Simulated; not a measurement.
Unnamed-code run on CaV₄O₁₀ (P1, 15 atoms in the cell): self-consistent single point

Method of the run: LDA (PW92)+U, default PAW files made with PBE (plane waves; the unnamed code).

Input:

Input for the unnamed code:
```yaml
# CaV4O10
crystal:
  lattice:
    - [11.34941000, 0.00000000, 0.00000000]
    - [0.00000000, 1.85715500, 5.67090000]
    - [0.00000000, -1.85715500, 5.67090000]
  atoms:
    - { symbol: Ca, position: [0.49871200, 0.90554800, 0.89159300] }
    - { symbol: V, position: [0.34837000, 0.20130900, 0.20100800], spin: 2.0 }
    - { symbol: V, position: [0.65408200, 0.20055300, 0.20189700], spin: 2.0 }
    - { symbol: V, position: [0.14832000, 0.78093100, 0.79863900] }
    - { symbol: V, position: [0.84823900, 0.79625100, 0.78229300] }
    - { symbol: O, position: [-0.00387000, 0.72770000, 0.73466100] }
    - { symbol: O, position: [0.50016100, 0.29462900, 0.27942900] }
    - { symbol: O, position: [0.82267300, 0.25325400, 0.24622800] }
    - { symbol: O, position: [0.17868000, 0.25763200, 0.24332200] }
    - { symbol: O, position: [0.67783800, 0.75558500, 0.76017100] }
    - { symbol: O, position: [0.32198100, 0.74790900, 0.77065800] }
    - { symbol: O, position: [0.37159400, 0.05076700, 0.06787300] }
    - { symbol: O, position: [0.62846900, 0.04818700, 0.06592200] }
    - { symbol: O, position: [0.13816500, 0.93900300, 0.92502800] }
    - { symbol: O, position: [0.86658700, 0.93620200, 0.92673800] }
basis:
  ecutwfc: 420.0
kpoints:
  mp_grid:
    grid: [2, 5, 5]
    shift: [0.5, 0.5, 0.5]
hamiltonian:
  xc: lda
  pseudopotentials:
    kind: paw
  hubbard:
    sites:
      - { species: V, l: d, u_eff: 3.25 }
magnetization:
  spin_polarized: true
scf:
  occupations:
    method: gaussian
    width: 0.02
output:
  forces: true
  eigenvalues: true
  stress: true
```

Log, with long lists cut:

```
WARN dft: RAYON_NUM_THREADS=1 ignored (pool sized by the plan → 1); use --threads N
Ca: projections on atomic orbitals take those of the free atom [Ne] 3s2 3p6 4s2, of charge +0.00 (hamiltonian.pseudopotentials.projection_atoms) …
V: projections on atomic orbitals take those of the free atom [Ne] 3s2 3p6 3d3 4s2, of charge +0.00 (hamiltonian.pseudopotentials.projection_atoms) …
O: projections on atomic orbitals take those of the free atom [He] 2s2 2p4, of charge +0.00 (hamiltonian.pseudopotentials.projection_atoms) …
Pseudopotentials: kind: paw
Pseudopotential: Ca, paw, valence charge 10
Pseudopotential: V, paw, valence charge 13
Pseudopotential: O, paw, valence charge 6
Crystal: 15 atoms, lattice volume = 239.058 Å³
Basis set: ecut = 420 eV, 4669 PW (Γ)
Bands: 78, of which v1, the nominal top of the filled ones, is band 61 counted from 1 (60 counted from 0)
Symmetry: 1 space group operations
Space group: P1 (ITA 1), of the structure as read, at distance tolerance 6.2e-5 Å
Magnetic group: BNS 1.1 (UNI 1), of the structure as read, at distance tolerance 6.2e-5 Å
k-points: 25 of 50 (time reversal used)
PAW frozen core: Ca, regenerated for the run's functional, and the local potential with it
PAW frozen core: V, regenerated for the run's functional, and the local potential with it
PAW frozen core: O, regenerated for the run's functional, and the local potential with it
Initial density: superposition of atomic densities (chi_scale 0.1, normalization cell, long waves kept whole (reshape's long-wave potential 1.64 eV rms))
Starting moments: Σ|m| = 4 μB on 2 of 15 sites
Initial wavefunctions: pseudopotential atomic-orbital guess
Eigensolver: davidson
Functional: x = slater, c = lda
SCF iter   1: F=—  HF=-18774.618569 eV  |F-HF|=—  |Δ(HF+E_count)|=         —  Δρ=1.03e-1 (↑1.03e-1 ↓7.45e-2)  dr2=2.16e2  dr2_m=1.23e0  M=5.282 μB ∫|m|=6.138 μB  β_m=1.00  ethr=3.10e-3  ⟨swp⟩=11.8  Hψ=20222  notcnv=0
all-band conjugate gradients solve this SCF's bands
preconditioner: auto → Kerker (q_TF=auto, 2.439 Å⁻¹)
spin=Collinear: Kerker preconditioning applied to the charge; magnetization (m = ρ↑ − ρ↓) channel mixes plain (no charge-response kernel on spin).
SCF iter   2: F=—  HF=-18769.262437 eV  |F-HF|=—  |Δ(HF+E_count)|=    5.36e0  Δρ=6.98e-2 (↑6.98e-2 ↓4.72e-2)  dr2=2.64e1  dr2_m=2.64e0  M=2.000 μB ∫|m|=3.657 μB  β_m=0.30  ethr=3.10e-3  ⟨swp⟩=3.0  Hψ=8383  notcnv=0  defer=535
preconditioner: auto → Resta (q_TF=auto, 2.439 Å⁻¹)
   [... lines left out ...]
SCF iter  19: F=—  HF=-18764.233718 eV  |F-HF|=—  |Δ(HF+E_count)|=   1.86e-7  Δρ=1.96e-5 (↑1.96e-5 ↓1.78e-5)  dr2=2.97e-6  dr2_m=2.02e-7  M=2.000 μB ∫|m|=2.607 μB  β_m=0.46  ethr=6.76e-9  ⟨swp⟩=2.0  Hψ=4814  notcnv=0  defer=517
SCF iter  20: F=—  HF=-18764.233718 eV  |F-HF|=—  |Δ(HF+E_count)|=   4.78e-8  Δρ=9.54e-6 (↑7.40e-6 ↓9.54e-6)  dr2=5.85e-7  dr2_m=7.78e-8  M=2.000 μB ∫|m|=2.607 μB  β_m=0.46  ethr=2.44e-9  ⟨swp⟩=2.0  Hψ=4935  notcnv=0  defer=517
SCF iter  21: F=—  HF=-18764.233718 eV  |F-HF|=—  |Δ(HF+E_count)|=   8.36e-8  Δρ=5.99e-6 (↑5.99e-6 ↓3.84e-6)  dr2=1.62e-7  dr2_m=2.87e-8  M=2.000 μB ∫|m|=2.607 μB  β_m=0.50  ethr=4.79e-10  ⟨swp⟩=2.0  Hψ=4597  notcnv=0  defer=517
SCF iter  22: F=-18764.233718 eV  HF=-18764.233718 eV  |F-HF|=4.63e-8  |Δ(HF+E_count)|=   3.59e-8  Δρ=2.96e-6 (↑2.60e-6 ↓2.96e-6)  dr2=6.75e-8  dr2_m=5.08e-9  M=2.000 μB ∫|m|=2.607 μB  ethr=8.20e-11  ⟨swp⟩=11.8  Hψ=17485  notcnv=0
SCF 1 converged in 22 iterations: F = -18764.233718 eV  dr2 = 6.75e-8
WARN: an SCF from antiferromagnetic starting moments (0.00, -2.00, 2.00, 0.00, 0.00, 0.00, 0.00, 0.00, 0.00, 0.00, 0.00, 0.00, 0.00, 0.00, 0.00 Bohr magnetons, …
SCF converged after 22 iterations
Magnetization: 2.0000 μB (62.0000 up, 60.0000 down)
Absolute magnetization: 2.6147 μB (∫|ρ↑−ρ↓|, with the PAW one-centre terms)
Spin contamination: 0.0256 ħ² per cell (⟨S²⟩ above its minimum at these occupations)
Per-site moments (μB) at R_I (Å): [(0.0020075813718251527, 0.9261652358560665), (0.702813554062088, 0.6725707233433839), (0.7254849167987059, 0.6851914294442462), (0.013052551377963732, 0.6675618960390921), (0.011868211389366024, 0.670803711938171), [...]
Free energy (F): -18764.233718 eV
Harris-Foulkes:  -18764.233718 eV  (|F-HF|=4.63e-8)
Internal energy: -18764.233718 eV  (E = F + TS)
E sigma→0 (E₀):  -18764.233718 eV
Fermi energy:    4.235996 eV
--- Per-component energies (eV) ---
  E_band       = -1727.496521
  E_kinetic    = 3337.421356
  E_local      = -14323.901159  (includes V_loc(G=0)·N_el)
  E_nonlocal   = 381.822220
  E_hartree    = 5912.047976
  E_xc         = -1366.727745
  E_vxc        = -1747.657053  (∫ρ·V_xc dr)
  E_hubbard    = 12.385086  (on-site DFT+U / exact-exchange correction)
  E_vhub       = 3.656812  (the Hubbard potential's part of the band-sum identity)
  E_paw        = -6517.704400  (= ΣΔE_a)
  E_vpaw       = -1202.956515  (= ΣTr[D̂ρ^β])
  E_aug_tail   = 0.025593  (compensation charges beyond the density's cutoff)
  E_ewald      = -6202.239625
  E_core_change = 2.636980  (= ΣΔE_core)
   [... lines left out ...]
      -10.305327       0.167715      -0.738685
        0.167714      -8.058884      -0.267236
       -0.738685      -0.267236     -12.959232
  P = ⅓ Tr σ = -10.4411 GPa (-104.411 kbar)
  The stress holds the Pulay correction. Without it, at fixed plane waves, as pw.x and ABINIT print it: P = -11.1498 GPa
--- Band table (eV; the first three rows and the last of 50) ---
  k-point 0 ↑: bands = ["-61.3858", "-61.2321", "-60.8938", "-60.8267", "-35.5869", "-35.5517", "-35.5479", "-35.4641", "-35.4144", "-35.4105", "-35.4017", "-35.3952", "-34.8969", "-34.8927", "-34.8240", "-34.8131", "-34.7245", "-16.3385", [...]
  k-point 1 ↑: bands = ["-61.3856", "-61.2319", "-60.8935", "-60.8263", "-35.5873", "-35.5617", "-35.5487", "-35.4616", "-35.4197", "-35.4130", "-35.4100", "-35.3937", "-34.9074", "-34.8910", "-34.8290", "-34.8178", "-34.7204", "-16.3860", [...]
  k-point 2 ↑: bands = ["-61.3852", "-61.2314", "-60.8928", "-60.8256", "-35.5930", "-35.5759", "-35.5463", "-35.4625", "-35.4335", "-35.4130", "-35.4095", "-35.3993", "-34.9244", "-34.8882", "-34.8457", "-34.8170", "-34.7140", "-16.5347", [...]
  k-point 24 ↓: bands = ["-61.3658", "-61.2139", "-59.8695", "-59.8149", "-35.5631", "-35.5332", "-35.5260", "-35.4179", "-35.3882", "-35.3865", "-34.9009", "-34.8915", "-34.7270", "-33.6721", "-33.6658", "-33.6111", "-33.5924", "-16.3331", [...]
Occupation matrices written to occupation_matrices
```

The run converged in 22 iterations.

The starting cell comes from a database of computed structures (which also holds hypothetical and non-ambient phases and stackings), without a prior relaxation at this level. Its atoms were displaced at random from the sites of space group no. 38. The magnetic order is the one reached from the typed start; others were not searched systematically. With U or open f shells several self-consistent states can exist. The program warned that, by what it read of turns of the moments, another magnetic order lies lower. With a pressure of about -10 GPa the cell is away from its equilibrium volume at this level. Forces in this geometry exceed 1 eV/Å. The unnamed code's pressure includes its estimate of the finite-basis (Pulay) stress. Without the estimate this run gives -11.15 GPa. The shifted mesh does not hold Γ, so a gap read on it misses any band edge there.

These are the values that this program gave, and no reference: magnets with a U can end in a higher state.

Cost on one core of a shared machine: roughly 3 min.
